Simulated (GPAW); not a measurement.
# N K ELNES/XANES of rock-salt (TiN)₁₋ₓ(ZrN)ₓ at x = 0.25 from DFT, part 2 of 3

What does the N K edge look like in rock-salt (TiN)₁₋ₓ(ZrN)ₓ at x = 0.25?

GPAW 26.7.0; X-ray absorption from dipole matrix elements to empty bands, plane-wave PAW PBE.

So far. Step 3 (The field without a hole): The mesh shows no gap, so the system is treated as a metal and the core electron is put at the Fermi level (neutral cell).

### Step 5. Spectrum with XCH, N atom 2

The holes are 6.1 Å apart. In GPAW the data set carries the hole's charge, so charge=0 means a charged cell and charge=-1 a neutral one. The excited electron is kept in the cell, where it fills the lowest empty states and screens the hole. After the field has converged, empty bands are computed with the density fixed and the dipole matrix elements are summed.

The absorber has 2 Ti at 2.11 Å, 2 Ti at 2.16 Å and 2 Zr at 2.21 Å (distorted octahedral).

The input, xas.py:

```python
import numpy as np
from ase import Atoms
from ase.parallel import parprint, paropen
from gpaw import GPAW, PW, FermiDirac, Mixer, MixerDif, setup_paths
from gpaw.test import gen
setup_paths.insert(0, '.')
gen('N', name='fch1s', xcname='PBE', corehole=(1, 0, 1), write_xml=True)
from gpaw.mpi import world
world.barrier()

atoms = Atoms('TiNTiNTiNTiNTiNZrNZrNTiN',
    cell=[[0, 4.3245, 4.3245],
     [4.3245, 0, 4.3245],
     [4.3245, 4.3245, 0]],
    scaled_positions=[[0.9998937, 0.9996935, 0.0002783],
     [0.7615409, 0.2493937, 0.2502183],
     [0.0000522, 0.9992615, 0.5000614],
     [0.7554979, 0.2437705, 0.7448216],
     [0.999983, 0.499658, 0.9999361],
     [0.755582, 0.7438613, 0.244638],
     [0.9997362, 0.4993825, 0.4994682],
     [0.7613656, 0.7492998, 0.7502217],
     [0.5004336, 0.9991591, 0.0009055],
     [0.2388893, 0.2492863, 0.2501774],
     [0.4998769, 0.9993378, 0.5003624],
     [0.244506, 0.2549676, 0.755757],
     [0.5000313, 0.4994313, 0.0000738],
     [0.2444108, 0.7548977, 0.2559215],
     [0.5002825, 0.4989962, 0.5002313],
     [0.2390407, 0.7493999, 0.7501472]],
    pbc=True)
atoms.calc = calc = GPAW(legacy_gpaw=True, mode=PW(500, force_complex_dtype=True), xc='PBE', setups={1: 'fch1s'},
    kpts={'size': (4, 4, 4), 'gamma': True}, occupations=FermiDirac(0.1),
    charge=-1, mixer=Mixer(0.1, 5, 50), maxiter=150,
    convergence={'density': 0.0001, 'eigenstates': 1e-6}, txt='scf.txt')
energy = atoms.get_potential_energy() + calc.get_reference_energy()
ef = calc.get_fermi_level()
out = dict(energy=energy, fermi=ef, forces=atoms.get_forces().tolist())
parprint(f'all-electron energy {energy:.4f} eV, Fermi level {ef:.4f} eV')
ev = np.array([[calc.get_eigenvalues(k, s) for k in range(len(calc.get_ibz_k_points()))] for s in range(calc.get_number_of_spins())])
out['homo'], out['lumo'], out['counts'] = ev[ev < ef].max(), ev[ev > ef].min(), sorted(set((ev < ef).sum((0, 2)).tolist()))
out['filled'] = (ev[:, 0] < ef).sum(1).tolist()

from ase.units import Ha
from gpaw.xas import dipole_matrix_elements
nb = int(calc.get_number_of_electrons() / 2) + 125
top, nb = nb, nb + 8 + nb // 12
nscf = calc.fixed_density(kpts={'size': (6, 6, 6), 'gamma': True}, nbands=nb,
    convergence={'bands': top, 'eigenstates': 5e-3}, maxiter=60, txt='nscf.txt')
cell = atoms.cell.array
ops = [cell.T @ U.T @ np.linalg.inv(cell.T) for U in nscf.wfs.kd.symmetry.op_scc]
E = np.arange(-6, 30, 0.1)
fwhm = np.interp(E, [4, 25], [0.9, 3.5])
Y, X, zero, highest = 0, 0, 1e9, 1e9
for spin in range(nscf.get_number_of_spins()):
    wfs = nscf.wfs
    mine = wfs.bd.get_slice()  # this rank's bands
    A = dipole_matrix_elements(wfs.setups[1])
    eps = np.zeros((wfs.kd.nibzkpts, nb))
    d = np.zeros((3, A.shape[1], wfs.kd.nibzkpts, nb), complex)
    for kpt in wfs.kpt_u:
        if kpt.s == spin and 1 in kpt.P_ani:
            eps[kpt.k, mine] = kpt.eps_n * Ha
            d[:, :, kpt.k, mine] = (kpt.weight * wfs.nspins / 2) ** 0.5 * np.inner(A, kpt.P_ani[1])
    world.sum(eps)
    world.sum(d)
    T = np.einsum('amkn,bmkn->abkn', d, d.conj()).real
    T = sum(np.einsum('ai,ijkn,bj->abkn', R, T, R) for R in ops) / len(ops)
    empty = eps > ef
    zero, highest = min(zero, eps[empty].min()), min(highest, eps[:, top - 1].min())
    lines = [(eps, T, empty)] if spin == 0 else lines + [(eps, T, empty)]
for eps, T, empty in lines:
    f = np.einsum('aakn->akn', T).reshape(3, -1)
    x = eps.ravel() - zero
    w = np.interp(x, E, fwhm) / 2.35482
    g = np.exp(-0.5 * ((E[:, None] - x) / w) ** 2) / (w * (2 * np.pi) ** 0.5)
    Y = Y + (f * empty.ravel()) @ g.T
    X = X + (f * ~empty.ravel()) @ g.T
out.update(E=E.round(2).tolist(), xas=Y.tolist(), xes=X.tolist(), zero=zero, valid=highest - zero, nk=len(eps), nb=nb)
for i in range(0, len(E), 10):
    parprint(f'{E[i]:7.2f}', *(f'{v:10.3e}' for v in Y[:, i]))
import json
with paropen('out.json', 'w') as f:
    json.dump(out, f)
```

Started as:

```console
$ OMP_NUM_THREADS=1 mpirun -n 4 gpaw python xas.py
```

Numbers of over 12 decimals in the logs are rounded to 6 here.

The log of the run:

```text
Input parameters:
  charge: -1
  convergence: {density: 0.0001,
                eigenstates: 1e-06}
  kpts: {gamma: True,
         size: (4, 4, 4)}
  maxiter: 150
  mixer: {backend: pulay,
          beta: 0.1,
          method: separate,
          nmaxold: 5,
          weight: 50}
  mode: {ecut: 500.0,
         force_complex_dtype: True,
         name: pw}
  occupations: {fixmagmom: False,
                name: fermi-dirac,
                width: 0.1}
  setups: {1: fch1s}
  xc: PBE

Initialize ...

[... PAW data sets ...]

Reference energy: -346564.741576  # eV

Spin-paired calculation

[... convergence settings ...]
Symmetries present (total): 1
  [... symmetry matrices ...]

64 k-points: 4 x 4 x 4 Monkhorst-Pack grid + [1/8,1/8,1/8]
36 k-points in the irreducible part of the Brillouin zone
       k-points in crystal coordinates                weights
   0:     0.00000000    0.00000000    0.00000000          1/64
   1:     0.00000000    0.00000000    0.25000000          2/64
   2:     0.00000000    0.00000000    0.50000000          1/64
   3:     0.00000000    0.25000000   -0.25000000          2/64
   4:     0.00000000    0.25000000    0.00000000          2/64
   5:     0.00000000    0.25000000    0.25000000          2/64
   6:     0.00000000    0.25000000    0.50000000          2/64
   7:     0.00000000    0.50000000    0.00000000          1/64
   8:     0.00000000    0.50000000    0.25000000          2/64
   9:     0.00000000    0.50000000    0.50000000          1/64
          ...
  35:     0.50000000    0.50000000    0.50000000          1/64

Wave functions: Plane wave expansion
  Cutoff energy: 500.000 eV
  Number of coefficients (min, max): 4088, 4128
  Pulay-stress correction: 0.000000 eV/Ang^3 (de/decut=0.000000)
  Using FFTW library
  Wavefunction extrapolation:
    Improved wavefunction reuse through dual PAW basis

Occupation numbers: Fermi-Dirac:
  width: 0.1000  # eV

Eigensolver
   Davidson(niter=2)

Densities:
  Coarse grid: 32*32*32 grid
  Fine grid: 64*64*64 grid
  Total Charge: 0.000000

Density mixing:
  Method: separate
  Backend: pulay
  Linear mixing parameter: 0.1
  old densities: 5
  Width of damping distribution: 1.1
  Damping of long wavelength oscillations: 50

[... Hamiltonian set-up ...]
Number of atoms: 16
Number of atomic orbitals: 136
Number of bands in calculation: 87
Number of valence electrons: 137
Bands to converge: occupied

... initialized

Initializing position-dependent things.

Density initialized from atomic densities
Creating initial wave functions:
  87 bands from LCAO basis set

             Ti      Ti
                    N
               Ti
             N     Zr
            Ti N
        N    Ti    N

       Zr   N    Ti
              N
       N

Atomic positions and initial magnetic moments

Positions:
   0 Ti     4.324378    4.325244    8.647215    ( 0.0000,  0.0000,  0.0000)
   1 N      2.160572    4.375353    4.371787    ( 0.0000,  0.0000,  0.0000)
   2 Ti     6.483822    2.162741    4.321532    ( 0.0000,  0.0000,  0.0000)
   3 N      4.275167    6.488132    4.321336    ( 0.0000,  0.0000,  0.0000)
   4 Ti     6.484995    8.648650    6.485198    ( 0.0000,  0.0000,  0.0000)
   5 N      4.274765    4.325451    6.484343    ( 0.0000,  0.0000,  0.0000)
   6 Ti     4.319530    6.483309    6.482939    ( 0.0000,  0.0000,  0.0000)
[...]
13 N      4.371288    2.163687    4.321510    ( 0.0000,  0.0000,  0.0000)
  14 Ti     4.321159    4.326722    4.321381    ( 0.0000,  0.0000,  0.0000)
  15 N      6.484791    4.277743    4.274511    ( 0.0000,  0.0000,  0.0000)

Unit cell:
           periodic     x           y           z      points  spacing
  1. axis:    yes    0.000000    4.324500    4.324500    32     0.1560
  2. axis:    yes    4.324500    0.000000    4.324500    32     0.1560
  3. axis:    yes    4.324500    4.324500    0.000000    32     0.1560

  Lengths:   6.115767   6.115767   6.115767
  Angles:   60.000000  60.000000  60.000000

Effective grid spacing dv^(1/3) = 0.1703

iter:   1  -181.048854
iter:   2  -168.542757   -0.32  -1.00
iter:   3  -159.435777   +0.30  -1.11
iter:   4  -159.311784   -0.66  -1.46
iter:   5  -159.551864   -1.53  -1.51
iter:   6  -159.361273   -1.00  -1.51
iter:   7  -159.169132   -2.10  -1.90
iter:   8  -159.168152   -1.92  -2.04
iter:   9  -159.155813c  -2.09  -2.32
iter:  10  -159.145071c  -3.02  -2.67
iter:  11  -159.142188c  -3.07  -2.85
iter:  12  -159.140950c  -3.28  -2.93
iter:  13  -159.141111c  -3.77  -3.16
iter:  14  -159.141135c  -4.43  -3.23
iter:  15  -159.141072c  -4.46  -3.36
iter:  16  -159.141066c  -5.16  -3.60
iter:  17  -159.141054c  -5.80  -3.74
iter:  18  -159.141083c  -5.52  -3.85
iter:  19  -159.141070c  -6.25c -4.25c

Converged after 19 iterations.

Dipole moment: (-0.078456, -0.093618, 0.349819) |e|*Ang

Energy contributions relative to reference atoms: (reference = -346564.741576)

Kinetic:       +137.745368
Potential:     -143.990527
External:        +0.000000
XC:            -152.554724
Entropy (-ST):   -0.266057
Local:           -0.208159
SIC:             +0.000000
--------------------------
Free energy:   -159.274098
Extrapolated:  -159.141070

Showing only first 2 kpts
 Kpt  Band  Eigenvalues  Occupancy
  0    66     10.23072    2.00000
  0    67     12.05080    1.99377
  0    68     12.05557    1.99346
  0    69     12.05694    1.99337

  1    66     10.68666    2.00000
  1    67     12.40740    1.80084
  1    68     12.41702    1.78292
[...]
Fermi level: 12.62760

No gap
No difference between direct/indirect transitions

Forces in eV/Ang:
  0 Ti   -1.13104   -0.03503   -0.03965
  1 N     0.00651    0.07300    0.07965
  2 Ti    0.01117    1.27746   -0.03493
  3 N    -0.07535   -0.06777    0.02193
  4 Ti   -0.00753   -0.02079    1.26248
  5 N    -0.06285    0.01718   -0.06736
  6 Ti    0.01350    0.02935    0.01294
[...]
13 N     0.04336   -0.06388    0.02246
 14 Ti    1.13545   -0.04430   -0.03519
 15 N    -0.00049   -0.00316   -0.00461
Scalar-relativistic atomic PBE calculation for N (Nitrogen, Z=7)
Core hole in 1s state (1s occupation: 1.0)
300 radial gridpoints.
|------------------------------------------------|
|------------------------------------------------|
[... the atom generator's iteration count ...]

Energy contributions:
-------------------------
Kinetic:      +38.893141
XC:            -4.740592
Potential:    -73.160590
-------------------------
Total:        -39.008042

state      eigenvalue         ekin         rmax
-----------------------------------------------
1s^1.0 :   -16.784323    23.680985        0.144
2s^2.0 :    -1.344151     3.188451        0.910
2p^3.0 :    -0.921356     2.945085        0.787
-----------------------------------------------
(units: Bohr and Hartree)

Generating PAW setup
Kinetic energy of the core from tauc = 23.696066
Cutoffs:
rc(s)=1.140
rc(p)=1.000
rc(d)=1.090
rc(vbar)=1.120
rc(comp)=1.090
rc(nct)=1.140

Kinetic energy of the core states: 23.680985
Charge: 1.0
Core electrons: 1.0
Valence electrons: 5.0
Pseudo-core charge: 0.003697
Shape function alpha=8.417
Pseudo-electron charge 4.916039
state    eigenvalue         norm
--------------------------------
2s(2) :    -1.344151     1.101188
*s    :    -0.344151
2p(3) :    -0.921356     0.903322
*p    :     0.078644
*d    :     0.000000
--------------------------------

Diagonalizing with gridspacing h=0.050

state   all-electron     PAW
-------------------------------
2s:      -1.344151    -1.345632
2p:      -0.921356    -0.925433
*d:                   -0.065555
*f:                   -0.013847
-------------------------------
all-electron energy -346723.8826 eV, Fermi level 12.6276 eV
[...]
27.00  1.285e-04  1.242e-04  1.244e-04
  28.00  1.378e-04  1.263e-04  1.266e-04
  29.00  1.425e-04  1.324e-04  1.327e-04
```

The job ended after 10 min (4 MPI ranks of Arm Neoverse V1, shared host; peak memory 1.1 GiB).

The N K spectrum, N atom 2, excited-electron core hole (neutral cell) (energy from the lowest empty level; intensity scaled to a mean of 1 over the first 20 eV):

```csv
E (eV),isotropic,ε ∥ x,ε ∥ y
-2.00,0.00,0.00,0.00
-1.25,0.00,0.00,0.00
-0.50,0.12,0.10,0.13
0.25,0.96,0.74,1.07
1.00,1.44,1.27,1.53
1.75,1.92,2.76,1.50
2.50,1.82,2.73,1.36
3.25,1.53,1.91,1.34
4.00,1.21,1.66,0.98
4.75,0.64,1.04,0.44
5.50,0.86,0.26,1.17
6.25,1.34,0.39,1.81
7.00,1.46,0.80,1.80
7.75,1.06,0.85,1.16
8.50,0.74,0.67,0.77
9.25,0.82,0.83,0.82
10.00,1.09,1.21,1.03
10.75,1.30,1.48,1.21
11.50,1.43,1.64,1.33
12.25,1.43,1.57,1.36
13.00,1.15,1.14,1.16
13.75,0.77,0.67,0.82
14.50,0.53,0.45,0.57
15.25,0.45,0.44,0.45
16.00,0.48,0.54,0.45
16.75,0.54,0.64,0.49
17.50,0.55,0.62,0.52
18.25,0.49,0.50,0.48
19.00,0.41,0.39,0.42
19.75,0.36,0.33,0.38
20.50,0.33,0.32,0.34
21.25,0.33,0.33,0.33
22.00,0.34,0.35,0.34
22.75,0.38,0.39,0.38
23.50,0.47,0.46,0.47
24.25,0.61,0.58,0.63
25.00,0.79,0.75,0.81
25.75,0.94,0.91,0.96
26.50,1.04,1.04,1.04
27.25,1.09,1.12,1.07
28.00,1.12,1.18,1.08
28.75,1.15,1.21,1.12
29.50,1.18,1.22,1.16
```

Main maxima below 24 eV (height): 1.9 eV (1.93), 6.8 eV (1.48), 11.9 eV (1.46) and 17.2 eV (0.56). A K edge sees empty p states; the first features are N p mixed into the empty d states of the Ti and Zr neighbours, and the broad ones above probably into the cations' higher empty bands.

The total-energy difference is 405.33 eV. One term is added: -7.82 eV, since the hole is spin-paired here and a spin-polarised one costs that much less in the free atom (computed apart). The photon energy is then 397.51 eV. The functional leaves an error of a few eV in such absolute values.

### Step 6. Cell without a hole, the energy reference

The absorbing element, whose data set is made anew, changes for the next run, so it gets a reference energy of its own.

The input, scf.py:

```python
import numpy as np
from ase import Atoms
from ase.parallel import parprint, paropen
from gpaw import GPAW, PW, FermiDirac, Mixer, MixerDif, setup_paths
from gpaw.test import gen
setup_paths.insert(0, '.')
gen('Ti', name='nch1s', xcname='PBE', corehole=(1, 0, 0), write_xml=True)
from gpaw.mpi import world
world.barrier()

atoms = Atoms('TiNTiNTiNTiNTiNZrNZrNTiN',
    cell=[[0, 4.3245, 4.3245],
     [4.3245, 0, 4.3245],
     [4.3245, 4.3245, 0]],
    scaled_positions=[[0.9998937, 0.9996935, 0.0002783],
     [0.7615409, 0.2493937, 0.2502183],
     [0.0000522, 0.9992615, 0.5000614],
     [0.7554979, 0.2437705, 0.7448216],
     [0.999983, 0.499658, 0.9999361],
     [0.755582, 0.7438613, 0.244638],
     [0.9997362, 0.4993825, 0.4994682],
     [0.7613656, 0.7492998, 0.7502217],
     [0.5004336, 0.9991591, 0.0009055],
     [0.2388893, 0.2492863, 0.2501774],
     [0.4998769, 0.9993378, 0.5003624],
     [0.244506, 0.2549676, 0.755757],
     [0.5000313, 0.4994313, 0.0000738],
     [0.2444108, 0.7548977, 0.2559215],
     [0.5002825, 0.4989962, 0.5002313],
     [0.2390407, 0.7493999, 0.7501472]],
    pbc=True)
atoms.calc = calc = GPAW(legacy_gpaw=True, mode=PW(500, force_complex_dtype=True), xc='PBE', setups={0: 'nch1s'},
    kpts={'size': (4, 4, 4), 'gamma': True}, occupations=FermiDirac(0.1),
    charge=0, mixer=Mixer(0.1, 5, 50), maxiter=150,
    convergence={'density': 0.0001, 'eigenstates': 1e-6}, txt='scf.txt')
energy = atoms.get_potential_energy() + calc.get_reference_energy()
ef = calc.get_fermi_level()
out = dict(energy=energy, fermi=ef, forces=atoms.get_forces().tolist())
parprint(f'all-electron energy {energy:.4f} eV, Fermi level {ef:.4f} eV')
ev = np.array([[calc.get_eigenvalues(k, s) for k in range(len(calc.get_ibz_k_points()))] for s in range(calc.get_number_of_spins())])
out['homo'], out['lumo'], out['counts'] = ev[ev < ef].max(), ev[ev > ef].min(), sorted(set((ev < ef).sum((0, 2)).tolist()))
out['filled'] = (ev[:, 0] < ef).sum(1).tolist()
import json
with paropen('out.json', 'w') as f:
    json.dump(out, f)
```

Started as:

```console
$ OMP_NUM_THREADS=1 mpirun -n 4 gpaw python scf.py
```

The log of the run:

```text
Input parameters:
  convergence: {density: 0.0001,
                eigenstates: 1e-06}
  kpts: {gamma: True,
         size: (4, 4, 4)}
  maxiter: 150
  mixer: {backend: pulay,
          beta: 0.1,
          method: separate,
          nmaxold: 5,
          weight: 50}
  mode: {ecut: 500.0,
         force_complex_dtype: True,
         name: pw}
  occupations: {fixmagmom: False,
                name: fermi-dirac,
[...]
4s(2) :    -0.164137     0.992018
3p(6) :    -1.428160     0.433832
4p(0) :    -0.053893     0.982293
3d(2) :    -0.156485     0.588344
*d    :     0.843515
--------------------------------

Diagonalizing with gridspacing h=0.050

state   all-electron     PAW
-------------------------------
3s:      -2.301366    -2.301666
3p:      -1.428160    -1.428851
3d:      -0.156485    -0.156983
*f:                    0.063889
-------------------------------
all-electron energy -347129.2122 eV, Fermi level 12.5560 eV
[key lines of the parts left out:]
Converged after 18 iterations.
Dipole moment: (0.166309, -0.097373, 0.346500) |e|*Ang
Free energy:   -144.349709
Fermi level: 12.55600
```

Wall time 2 min (4 MPI ranks); peak memory 0.41 GiB.

Reference energy: -347129.212 eV with the cores included.

(Part 2 of 3 ends here.)

[Banner, clock and machine lines of the logs are left out without a mark of their own.]

[Logs are printed without paths, hosts, clocks, repeated set-up lines and the standing remarks that a program may print on its own settings, such as how far it seeks lower states.]

[Hosts, paths, dates, database ids (printed as entryN), source tags and the programs' standing remarks are cut or masked in the printed files.]

[Lists of maxima count a maximum above −3 eV only where it reaches 4 % of the highest in the window and stands out from its surroundings by 2 % of it (1.5 % where it reaches 55 %); shoulders and weaker maxima are passed over, and of the rest the first, up to two pre-edge ones and the few strongest are named.]
